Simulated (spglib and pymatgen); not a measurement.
**Cu2As2O7 structure problem**

```cif
data_As8Cu8O28
_chemical_formula_sum 'Cu8 As8 O28'
_space_group_name_H-M_alt 'C2/c'
_space_group_IT_number 15
_space_group_name_Hall '-C 2yc'
_cell_length_a 7.32701
_cell_length_b 8.21571
_cell_length_c 9.86496
_cell_angle_alpha 90.000
_cell_angle_beta 111.782
_cell_angle_gamma 90.000
loop_
_atom_site_label
_atom_site_type_symbol
_atom_site_symmetry_multiplicity
_atom_site_Wyckoff_symbol
_atom_site_fract_x
_atom_site_fract_y
_atom_site_fract_z
_atom_site_occupancy
Cu1 Cu 8 f 0.03242 0.31712 0.49041 1
As1 As 8 f 0.19708 0.01334 0.70543 1
O1 O 8 f 0.10893 0.50117 0.13252 1
O2 O 8 f 0.16174 0.15931 0.11159 1
O3 O 8 f 0.26539 0.32909 0.39052 1
O4 O 4 e 0.00000 0.08127 0.75000 1
```

Problem. With the formal charges Cu +2, As +5, O -2, give the electrostatic site potentials and the Ewald energy per formula unit.

Solution. Ewald energy -514.68 eV per Cu2As2O7 (-49659 kJ/mol). Potentials: Cu (8f) -27.22 V, As (8f) -53.40 V, O (8f at 0.109, 0.501, 0.133) 26.58 V, O (8f at 0.162, 0.159, 0.112) 27.01 V, O (8f at 0.265, 0.329, 0.391) 26.72 V, O (4e) 32.60 V (zero of potential: the cell average). This is the point-charge term alone, without repulsion, polarisation or covalency.

Structure: Materials Project mp-554298, relaxed with DFT. By spglib and pymatgen, symprec 0.01 Å.
